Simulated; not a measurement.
composition LiAlF4, cell Li16Al16F64, held well above this temperature first, held near 5 GPa [in the run: it was liquid; mean temperature 1250 K (target 1240 K); density 2.63 g/cm³, volume -11 % from the start cell's; Γ point only, which a denser mesh shifts by 0.0 GPa in pressure and 0.00 eV/Å in forces]. The atoms began on random sites, so units and networks may differ from a laboratory melt's. Bonds are counted up to Al-F 2.62 Å, F-Li 2.74 Å.

### Question
What distribution of Al-F-Al angles does PBE give?

### Answer
mean 133°, standard deviation 20°.
```
angle (°) | p (1/°)
     58.5 |  0.0000
     61.5 |  0.0000
     64.5 |  0.0000
     67.5 |  0.0000
     70.5 |  0.0000
     73.5 |  0.0003
     76.5 |  0.0001
     79.5 |  0.0001
     82.5 | # 0.0011
     85.5 | ## 0.0017
     88.5 | ### 0.0025
     91.5 | ##### 0.0041
     94.5 | ####### 0.0058
     97.5 | ######### 0.0075
    100.5 | ######### 0.0069
    103.5 | ########### 0.0085
    106.5 | ########## 0.0076
    109.5 | ######### 0.0072
    112.5 | ######### 0.0069
    115.5 | ########### 0.0086
    118.5 | ########### 0.0087
    121.5 | ################ 0.0129
    124.5 | ################### 0.0149
    127.5 | ########################## 0.0210
    130.5 | ############################# 0.0230
    133.5 | ############################## 0.0239
    136.5 | ############################## 0.0237
    139.5 | ########################## 0.0206
    142.5 | ######################### 0.0200
    145.5 | ###################### 0.0175
    148.5 | ##################### 0.0164
    151.5 | ################ 0.0129
    154.5 | ################ 0.0126
    157.5 | ############# 0.0103
    160.5 | ######### 0.0073
    163.5 | ####### 0.0057
    166.5 | ###### 0.0050
    169.5 | ##### 0.0040
    172.5 | ### 0.0022
    175.5 | ## 0.0017
    178.5 | # 0.0004
```
